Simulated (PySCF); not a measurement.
Gas-phase reaction: 2 SiH₃Br → SiH₂Br₂ + H + SiH₃

Energies from PySCF, thermal terms from the rigid-rotor harmonic-oscillator model, ideal gas at 1 bar. 'Table' is the NASA 1993 thermochemical table (part measured, part estimated). After a fit of one offset per element over all species, the range-separated, M06-2X, PBE0/def2-QZVP and CCSD(T)/def2-TZVPP enthalpies, where run, lie to one side of the table for SiH₃ (-20 kJ/mol): a fault of the table's entry, another state or a shared error of the levels is possible; this was not checked at source. † marks an energy on the PBE0/def2-TZVP geometry and frequencies; other levels use their own. MP2 freezes the core. Open shells (unrestricted): H (multiplicity 2), SiH₃ (multiplicity 2); the rest are closed-shell singlets. Br: all electrons, no relativistic terms. For this reaction the table lies outside the span of B3LYP, CCSD(T), M06-2X, MP2, PBE0, r2SCAN, ωB97M-V, ωB97X-V in their largest bases here; which side is off was not settled. MP2 isn't extrapolated to the basis-set limit; its ΔH°(298 K) is 349.6 kJ in def2-SVP and 364.1 kJ in def2-TZVPP. The harmonic model lacks anharmonicity and excited electronic states, which grow with temperature; levels with a mode under 35 cm⁻¹ are left out. Soft modes under 120 cm⁻¹ make the harmonic entropy rough for SiH₂Br₂. The table's entry may be an old estimate for SiH₃Br, SiH₂Br₂, SiH₃ (not checked at source).

log10 K (1 bar standard state):

| T (K) | table | MP2/def2-SVP† | PBE/def2-SVP | PBE0/def2-TZVP | LDA/def2-TZVP† | ωB97M-V/def2-TZVP† |
|---|---|---|---|---|---|---|
| 500 | -34.9 | -30.3 | -30.8 | -31.5 | -34.8 | -33.7 |
| 800 | -19.3 | -16.4 | -16.7 | -17.2 | -19.2 | -18.6 |
| 1400 | -8.1 | -6.4 | -6.6 | -6.9 | -8.1 | -7.7 |
| 1600 | -6.3 | -4.8 | -4.9 | -5.2 | -6.2 | -5.8 |
| 1800 | -4.8 | -3.5 | -3.6 | -3.8 | -4.7 | -4.4 |
Ten kJ in ΔG° is worth 1.04 decades in K at 500 K and 0.29 at 1800 K.
